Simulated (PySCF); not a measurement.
Gas-phase reaction: ZnI2 + 2 Br2 ⇌ ZnBr2 + 2 IBr

Method: PySCF energies plus ideal-gas RRHO corrections (1 bar). † marks an energy on the PBE0/def2-TZVP geometry and frequencies. CCSD(T) freezes the core. All species are closed-shell singlets. B3LYP is the form with VWN-RPA correlation. I: scalar-relativistic def2 core potential, no spin-orbit coupling. Br, Zn: all electrons, no relativistic terms. CCSD(T) isn't extrapolated to the basis-set limit; its ΔH°(298 K) is -103.5 kJ in def2-SVP and -212.7 kJ in def2-TZVPP. The harmonic model lacks anharmonicity and excited electronic states, which grow with temperature; levels with a mode under 35 cm⁻¹ are left out. Soft modes under 120 cm⁻¹ make the harmonic entropy rough for ZnI2, ZnBr2.

```json
[
 {"level": "B3LYP/def2-TZVP†", "ΔE electronic, kJ": "-82", "ΔH°(298 K), kJ": "-82", "ΔS°(298 K), J/K": "11", "ΔG°(800 K), kJ": "-91"},
 {"level": "BLYP/def2-TZVP†", "ΔE electronic, kJ": "-79", "ΔH°(298 K), kJ": "-79", "ΔS°(298 K), J/K": "11", "ΔG°(800 K), kJ": "-87"},
 {"level": "CCSD(T)/def2-SVP†", "ΔE electronic, kJ": "-104", "ΔH°(298 K), kJ": "-103", "ΔS°(298 K), J/K": "11", "ΔG°(800 K), kJ": "-112"},
 {"level": "CCSD(T)/def2-TZVPP†", "ΔE electronic, kJ": "-213", "ΔH°(298 K), kJ": "-213", "ΔS°(298 K), J/K": "11", "ΔG°(800 K), kJ": "-221"},
 {"level": "M06-2X/def2-TZVP†", "ΔE electronic, kJ": "-79", "ΔH°(298 K), kJ": "-79", "ΔS°(298 K), J/K": "11", "ΔG°(800 K), kJ": "-88"},
 {"level": "r2SCAN/def2-TZVP†", "ΔE electronic, kJ": "-85", "ΔH°(298 K), kJ": "-85", "ΔS°(298 K), J/K": "11", "ΔG°(800 K), kJ": "-93"},
 {"level": "LDA/def2-TZVP†", "ΔE electronic, kJ": "-76", "ΔH°(298 K), kJ": "-76", "ΔS°(298 K), J/K": "11", "ΔG°(800 K), kJ": "-84"},
 {"level": "ωB97X-V/def2-TZVP†", "ΔE electronic, kJ": "-86", "ΔH°(298 K), kJ": "-85", "ΔS°(298 K), J/K": "11", "ΔG°(800 K), kJ": "-94"}
]
```
ΔH° is lowest at CCSD(T)/def2-TZVPP† and highest at LDA/def2-TZVP†. No reference value is set beside these.
